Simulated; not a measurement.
Space group F-43m (No. 216); a = b = c = 4.6124 Å, α = β = γ = 90.00°

| atom | site | symmetry | x | y | z |
|---|---|---|---|---|---|
| O | 4d | -43m | 0.7500 | 0.7500 | 0.7500 |
| Mg | 4a | -43m | 0.0000 | 0.0000 | 0.0000 |

### Question
List the spots of the zero-order Laue zone for the beam along [011].

### Answer
one of each Friedel pair, out to 0.95 1/Å (kinematic intensities, thin crystal, no double diffraction; above 0.5 % of the strongest):

```
hkl     g (1/Å)  d (Å)  I (%)
------  -------  -----  -----
1 1 -1    0.376  2.663    100
1 -1 1    0.376  2.663    100
200       0.434  2.306    2.8
0 2 -2    0.613  1.631     73
3 1 -1    0.719  1.391     26
3 -1 1    0.719  1.391     26
400       0.867  1.153     32
1 3 -3    0.945  1.058     13
1 -3 3    0.945  1.058     13
```

Relaxed structure: PBE, not spin-polarised, no dispersion term. These elements were put into this structure type; it need not be a real phase. By spglib and pymatgen, symprec 0.01 Å.
